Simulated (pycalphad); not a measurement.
**Phase fractions of Mg-0.4157Cr-4.7Mn (wt.%)**

Source of the numbers: pycalphad with the COST 507 light-alloy database (1999); pressure 1 atm. No gas phase is included, though pure Mg would boil below 1377 °C. The database dates from 1999; later assessments differ in places, in temperatures and in the compounds included. Not assessed as a whole: an extrapolation from subsystems, which can miss ternary compounds. Phase fractions are per mole of atoms. Diffusion is slow at the low end, where real alloys seldom reach equilibrium.

```json
[
 {"T (°C)": "1377", "liquid": "1.000", "bcc": "trace", "SIGMA": "-", "CR3MN5": "-", "α-Mn": "-", "hcp": "-"},
 {"T (°C)": "1297", "liquid": "0.999", "bcc": "0.001", "SIGMA": "-", "CR3MN5": "-", "α-Mn": "-", "hcp": "-"},
 {"T (°C)": "1217", "liquid": "0.998", "bcc": "0.002", "SIGMA": "-", "CR3MN5": "-", "α-Mn": "-", "hcp": "-"},
 {"T (°C)": "1137", "liquid": "0.997", "bcc": "0.003", "SIGMA": "-", "CR3MN5": "-", "α-Mn": "-", "hcp": "-"},
 {"T (°C)": "1057", "liquid": "0.997", "bcc": "0.003", "SIGMA": "-", "CR3MN5": "-", "α-Mn": "-", "hcp": "-"},
 {"T (°C)": "977", "liquid": "0.996", "bcc": "0.004", "SIGMA": "-", "CR3MN5": "-", "α-Mn": "-", "hcp": "-"},
 {"T (°C)": "897", "liquid": "0.993", "bcc": "-", "SIGMA": "0.007", "CR3MN5": "trace", "α-Mn": "-", "hcp": "-"},
 {"T (°C)": "817", "liquid": "0.991", "bcc": "-", "SIGMA": "0.009", "CR3MN5": "-", "α-Mn": "-", "hcp": "-"},
 {"T (°C)": "737", "liquid": "[?]", "bcc": "-", "SIGMA": "0.009", "CR3MN5": "-", "α-Mn": "[?]", "hcp": "-"},
 {"T (°C)": "657", "liquid": "0.985", "bcc": "-", "SIGMA": "0.006", "CR3MN5": "-", "α-Mn": "0.010", "hcp": "-"},
 {"T (°C)": "577", "liquid": "-", "bcc": "-", "SIGMA": "[?]", "CR3MN5": "-", "α-Mn": "[?]", "hcp": "[?]"},
 {"T (°C)": "497", "liquid": "-", "bcc": "-", "SIGMA": "0.003", "CR3MN5": "-", "α-Mn": "0.017", "hcp": "0.980"},
 {"T (°C)": "417", "liquid": "-", "bcc": "-", "SIGMA": "0.002", "CR3MN5": "-", "α-Mn": "0.019", "hcp": "0.978"},
 {"T (°C)": "337", "liquid": "-", "bcc": "-", "SIGMA": "0.002", "CR3MN5": "-", "α-Mn": "0.020", "hcp": "0.977"},
 {"T (°C)": "257", "liquid": "-", "bcc": "-", "SIGMA": "0.003", "CR3MN5": "-", "α-Mn": "0.020", "hcp": "0.977"},
 {"T (°C)": "177", "liquid": "-", "bcc": "-", "SIGMA": "0.003", "CR3MN5": "-", "α-Mn": "0.020", "hcp": "0.977"},
 {"T (°C)": "97", "liquid": "-", "bcc": "-", "SIGMA": "0.004", "CR3MN5": "-", "α-Mn": "0.020", "hcp": "0.977"}
]
```

Q: Some entries are withheld; supply them.

A: 
- 737, liquid: 0.989
- 737, α-Mn: 0.002
- 577, SIGMA: 0.004
- 577, α-Mn: 0.014
- 577, hcp: 0.982

Database names, with the compositions (at.%) that they take in these runs: SIGMA: Mn 72-80 Cr 20-28; CR3MN5: Mn 62 Cr 38.
